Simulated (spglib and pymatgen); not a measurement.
```cif
data_Lu4Ni20Si12
_chemical_formula_sum 'Lu4 Si12 Ni20'
_space_group_name_H-M_alt 'Pnma'
_space_group_IT_number 62
_space_group_name_Hall '-P 2ac 2n'
_cell_length_a 18.49067
_cell_length_b 3.72899
_cell_length_c 6.65898
_cell_angle_alpha 90.000
_cell_angle_beta 90.000
_cell_angle_gamma 90.000
loop_
_atom_site_label
_atom_site_type_symbol
_atom_site_symmetry_multiplicity
_atom_site_Wyckoff_symbol
_atom_site_fract_x
_atom_site_fract_y
_atom_site_fract_z
_atom_site_occupancy
Lu1 Lu 4 c 0.14370 0.75000 0.37740 1
Si1 Si 4 c 0.26170 0.25000 0.37790 1
Si2 Si 4 c 0.07570 0.25000 0.65120 1
Si3 Si 4 c 0.08530 0.25000 0.08960 1
Ni1 Ni 4 c 0.19990 0.25000 0.68240 1
Ni2 Ni 4 c 0.00530 0.25000 0.36910 1
Ni3 Ni 4 c 0.01350 0.75000 0.11880 1
Ni4 Ni 4 c 0.20600 0.25000 0.07030 1
Ni5 Ni 4 c 0.38570 0.25000 0.35780 1
```

How many optical modes are there at Γ, of which symmetry, and which show in IR and Raman spectra?

Point group mmm, 36 atoms in the primitive cell, 108 modes. Γ = 18Ag + 9B1g + 18B2g + 9B3g + 9Au + 18B1u + 9B2u + 18B3u. Acoustic: B1u + B2u + B3u. IR active: 17B1u + 8B2u + 17B3u. Raman active: 18Ag + 9B1g + 18B2g + 9B3g. Silent: 9Au. (Labels as in phonopy's character tables, standard setting.)

State what symmetry allows for the dielectric, piezoelectric and elastic tensors.


```
Property                                                                                Value
------------------------  -------------------------------------------------------------------
Point group                                                                               mmm
Centre of inversion                                                                       yes
Chiral (Sohncke) group                                                                     no
Spontaneous polarisation                                                            forbidden
Dielectric tensor                                       3 independent; non-zero ε11, ε22, ε33
Piezoelectric tensor                                                                 all zero
Elastic tensor            9 independent; non-zero C11, C12, C13, C22, C23, C33, C44, C55, C66
```

(Cartesian frame: a along x, b in the xy plane; Voigt indices.)

The structure is the DFT-relaxed one (GGA, GGA+U or r2SCAN) of Materials Project entry mp-1210991. Analysis: spglib and pymatgen, 0.01 Å.
